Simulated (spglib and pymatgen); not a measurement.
```yaml
crystal:
  lattice:
    - [3.85937, 0.00000, 0.00000]
    - [-1.92968, 3.34231, 0.00000]
    - [0.00000, 0.00000, 5.97241]
  atoms:
    - { symbol: Mn, position: [0.00000, 0.00000, 0.00000] }
    - { symbol: Mn, position: [0.00000, 0.00000, 0.50000] }
    - { symbol: Se, position: [0.66667, 0.33333, 0.25000] }
    - { symbol: Se, position: [0.33333, 0.66667, 0.75000] }
```

Q: Convert this structure to an XYZ file.

A: 
```xyz
4
Lattice="3.8594 0.0000 0.0000 -1.9297 3.3423 0.0000 0.0000 0.0000 5.9724" Properties=species:S:1:pos:R:3 pbc="T T T"
Mn     0.0000     0.0000     0.0000
Mn     0.0000     0.0000     2.9862
Se     1.9297     1.1141     1.4931
Se     0.0000     2.2282     4.4793
```

Coordinates from mp-10204 of the Materials Project (computed, not measured). Worked out with spglib and pymatgen to 0.01 Å.
